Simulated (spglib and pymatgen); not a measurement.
## SrCrF$_{4}$ in I4/mcm

Space group I4/mcm (No. 140); a = 5.6892 Å, b = 5.6892 Å, c = 10.8706 Å, α = 90.00°, β = 90.00°, γ = 90.00°

| atom | site | symmetry | x | y | z |
|---|---|---|---|---|---|
| Sr | 4a | 422 | 0.0000 | 0.0000 | 0.2500 |
| Cr | 4d | m.mm | 0.0000 | 0.5000 | 0.0000 |
| F | 16l | ..m | 0.3245 | 0.1755 | 0.1260 |

All Sr atoms are moved by 0.15 Å along [110], the rest is kept.

Question: What space group results, and how do the sites split?

Answer: Orthorhombic, point group mm2 (order 4, from 16), Pearson symbol oF48. Sites in one of the equivalent settings:

Space group Fmm2 (No. 42); a = c = 8.0458 Å, b = 10.8706 Å, α = β = γ = 90.00°

```json
[
 {"atom": "Sr", "site": "8b", "symmetry": "..2", "x": "0.2500", "y": "0.2500", "z": "0.2686"},
 {"atom": "Cr", "site": "4a", "symmetry": "mm2", "x": "0.5000", "y": "0.5000", "z": "0.5000"},
 {"atom": "Cr", "site": "4a", "symmetry": "mm2", "x": "0.0000", "y": "0.0000", "z": "0.0000"},
 {"atom": "F", "site": "8c", "symmetry": "m..", "x": "0.0000", "y": "0.3740", "z": "0.3245"},
 {"atom": "F", "site": "8c", "symmetry": "m..", "x": "0.0000", "y": "0.1260", "z": "0.1755"},
 {"atom": "F", "site": "16e", "symmetry": "1", "x": "0.3245", "y": "0.1260", "z": "0.0000"}
]
```

Structure: Materials Project mp-558281, relaxed with DFT. Worked out with spglib and pymatgen to 0.01 Å.
